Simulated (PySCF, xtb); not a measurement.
C₄H₁₀Se, SMILES CC[Se]CC. One conformer was computed; it need not be the lowest.

Harmonic wavenumbers (cm⁻¹) from GFN2-xTB run with xtb at its own minimum, in rising order: 41, 68, 141, 216, 228, 251, 291, 534, 545, 752, 774, 983, 997, 1003, 1009, 1068, 1079, 1217, 1222, 1229, 1232, 1403, 1405, 1436, 1443, 1486, 1490, 1492, 1496, 2950, 2953, 2957, 2974, 3016, 3019, 3026, 3032, 3033, 3037.

Problem. What does B3LYP-D3(BJ)/def2-SVP (PySCF) give at its own minimum? (The exact figures need the calculation; the answer reports its results.)

Solution. 43, 73, 142, 244, 254, 275, 320, 560, 580, 742, 772, 976, 985, 995, 1009, 1061, 1076, 1244, 1248, 1258, 1267, 1394, 1396, 1444, 1461, 1464, 1466, 1473, 1477, 3024, 3028, 3053, 3055, 3100, 3105, 3107, 3108, 3124, 3129. Paired by order, the mean absolute difference is 33 cm⁻¹ and the zero-point energies are 80.8 and 82.2 kcal/mol.
